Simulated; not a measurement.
# What went wrong? glassy CaAl2Si2O8 (156 atoms)

Program: an electronic-structure code. The cell: 24 Al, 12 Ca, 96 O and 24 Si.

The input, input.yaml:

```yaml
crystal:
  lattice:
    - [12.6974, 0.0, 0.0]
    - [0.0, 12.6974, 0.0]
    - [0.0, 0.0, 12.6974]
  atoms:
    - { symbol: Al, position: [0.56658, 0.30029, 0.33782] }
    - { symbol: Al, position: [0.53277, 0.42314, 0.60613] }
    - { symbol: Al, position: [0.29479, 0.44491, 0.50195] }
    - { symbol: Al, position: [0.64393, 0.75861, 0.45391] }
    - { symbol: Al, position: [0.40032, 0.09481, 0.91213] }
    - { symbol: Al, position: [0.52069, 0.45532, 0.18928] }
    - { symbol: Al, position: [0.94647, 0.02836, 0.01197] }
    - { symbol: Al, position: [0.36113, 0.63412, 0.23166] }
    - { symbol: Al, position: [0.86659, 0.52799, 0.28721] }
    - { symbol: Al, position: [0.51829, 0.54137, 0.42022] }
    - { symbol: Al, position: [0.29847, 0.29778, 0.05561] }
    - { symbol: Al, position: [0.28475, 0.7871, 0.56] }
    - { symbol: Al, position: [0.72964, 0.13894, 0.97939] }
    - { symbol: Al, position: [0.02284, 0.9352, 0.37118] }
    - { symbol: Al, position: [0.76051, 0.89301, 0.01958] }
    - { symbol: Al, position: [0.806, 0.02039, 0.80943] }
    - { symbol: Al, position: [0.26535, 0.42095, 0.77013] }
    - { symbol: Al, position: [0.32884, 0.76506, 0.98311] }
    [... 132 atom lines left out ...]
    - { symbol: Si, position: [0.78144, 0.44347, 0.51202] }
    - { symbol: Si, position: [0.26747, 0.0176, 0.41341] }
    - { symbol: Si, position: [0.10195, 0.26846, 0.90021] }
    - { symbol: Si, position: [0.26148, 0.666, 0.77392] }
    - { symbol: Si, position: [0.5464, 0.54537, 0.84228] }
    - { symbol: Si, position: [0.69668, 0.22843, 0.78303] }
kpoints:
  mp_grid: { grid: [1, 1, 1] }
hamiltonian:
  xc: pbe
scf:
  max_iter: 60
output:
  forces: true
```

Started as:

```sh
> dft run input.yaml --threads 6 --pin off --max-ram 102400MiB --backend cuda --events-out ev --progress --plain --runs-dir out
```

Log:

```text
Error: YAML parse error: `scf.occupations.method` is required: fixed only where the cell keeps a band gap throughout the run, explicit beside scf.occupations.values (under evaluate: without them), else a smearing such as fermi_dirac (scf.occupations.width is optional; its entry in the input reference gives the default)
```

Run time: 0.06 s. Hardware: 6 threads of AMD EPYC 7R13 (Zen 3), shared host; peak memory 0.028 GiB.

What is at fault here, and what would mend it?

No occupation method: scf.occupations.method removed.

The fix is to set scf.occupations.method back to "fixed".

The program refused it before any cycle.

[Logs are printed without paths, hosts, clocks, repeated set-up lines and the standing remarks that a program may print on its own settings, such as how far it seeks lower states.]

[Hosts, paths, dates, database ids (printed as entryN), source tags and the programs' standing remarks are cut or masked in the printed files.]
